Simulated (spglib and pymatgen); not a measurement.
Simulated powder pattern, Co Kα, λ = 1.79026 Å (kinematic, ideal powder, no thermal factors, no anomalous dispersion; the 14 strongest lines at most, above 1 %, up to 2θ = 90°):

```json
[
 {"2θ (°)": "17.34", "I/Imax (%)": "32"},
 {"2θ (°)": "21.76", "I/Imax (%)": "58"},
 {"2θ (°)": "30.14", "I/Imax (%)": "95"},
 {"2θ (°)": "31.88", "I/Imax (%)": "43"},
 {"2θ (°)": "33.54", "I/Imax (%)": "89"},
 {"2θ (°)": "34.16", "I/Imax (%)": "32"},
 {"2θ (°)": "35.10", "I/Imax (%)": "28"},
 {"2θ (°)": "35.40", "I/Imax (%)": "100"},
 {"2θ (°)": "38.15", "I/Imax (%)": "32"},
 {"2θ (°)": "41.07", "I/Imax (%)": "66"},
 {"2θ (°)": "43.26", "I/Imax (%)": "50"},
 {"2θ (°)": "47.96", "I/Imax (%)": "46"},
 {"2θ (°)": "48.44", "I/Imax (%)": "29"},
 {"2θ (°)": "68.42", "I/Imax (%)": "36"}
]
```

Problem. Which structure gives this pattern?
(A) Y2HgO4, C2/m (No. 12), a = 13.5992 Å, b = 3.6061 Å, c = 10.0804 Å, α = γ = 90.00°, β = 122.69°
(B) Hg2MoO4, C2/c (No. 15), a = 8.7918 Å, b = 11.7459 Å, c = 4.9282 Å, α = γ = 90.00°, β = 115.01°
(C) Hg3(ClO)2, P2₁/c (No. 14), a = 6.4858 Å, b = 7.1041 Å, c = 6.9579 Å, α = γ = 90.00°, β = 113.75°
(D) CrHgO4, Cmcm (No. 63), a = 5.7565 Å, b = 8.7708 Å, c = 7.1527 Å, α = β = γ = 90.00°

Solution. C, Hg3(ClO)2, P2₁/c (No. 14), a = 6.4858 Å, b = 7.1041 Å, c = 6.9579 Å, α = γ = 90.00°, β = 113.75°

Other candidates: Hg2MoO4, DFT-relaxed, Materials Project mp-558802; Y2HgO4, DFT-relaxed, Materials Project mp-756103; CrHgO4, DFT-relaxed, Materials Project mp-19380.

Structure: Materials Project mp-22999, relaxed with DFT. Analysis: spglib and pymatgen, 0.01 Å.
